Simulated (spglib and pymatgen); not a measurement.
Total pair distribution g(r) of the ideal crystal, all pairs weighted alike, broadened by a Gaussian of σ = 0.08 Å:

(r (Å), g(r)): (0.6, 0.00); (0.7, 0.01); (0.8, 0.23); (0.9, 1.39); (1.0, 1.77); (1.1, 0.48); (1.2, 0.03); (1.3, 0.01); (1.4, 0.23); (1.5, 0.99); (1.6, 0.90); (1.7, 0.17); (1.8, 0.01); (1.9, 0.01); (2.0, 0.14); (2.1, 0.93); (2.2, 1.79); (2.3, 1.39); (2.4, 0.99); (2.5, 1.21); (2.6, 1.05); (2.7, 0.65); (2.8, 0.84); (2.9, 0.94); (3.0, 1.18); (3.1, 0.95); (3.2, 0.72); (3.3, 1.42); (3.4, 1.56); (3.5, 1.10); (3.6, 1.03); (3.7, 0.97); (3.8, 0.99); (3.9, 1.13); (4.0, 1.07); (4.1, 0.94); (4.2, 0.88); (4.3, 1.10); (4.4, 1.27); (4.5, 1.05); (4.6, 0.96); (4.7, 0.98); (4.8, 0.89); (4.9, 0.72); (5.0, 0.92); (5.1, 0.92); (5.2, 0.95); (5.3, 0.92); (5.4, 0.78); (5.5, 1.05); (5.6, 1.02); (5.7, 0.96); (5.8, 1.26); (5.9, 1.13); (6.0, 0.96)

Problem. To which candidate does the pair distribution belong?
A) Mn2H2SO5, Pnma (No. 62), a = 7.6210 Å, b = 10.4232 Å, c = 5.8134 Å, α = β = γ = 90.00°
B) SmHSO5, P2₁/c (No. 14), a = 4.4936 Å, b = 12.3466 Å, c = 7.0498 Å, α = γ = 90.00°, β = 111.20°
C) PrHSO5, P2₁/c (No. 14), a = 4.5582 Å, b = 12.6320 Å, c = 7.1702 Å, α = γ = 90.00°, β = 111.43°

Solution. A, Mn2H2SO5, Pnma (No. 62), a = 7.6210 Å, b = 10.4232 Å, c = 5.8134 Å, α = β = γ = 90.00°

Other candidates: PrHSO5, DFT-relaxed, Materials Project mp-1203810; SmHSO5, DFT-relaxed, Materials Project mp-1005754.

The structure is the DFT-relaxed one (GGA, GGA+U or r2SCAN) of Materials Project entry mp-1199375. Worked out with spglib and pymatgen to 0.01 Å.
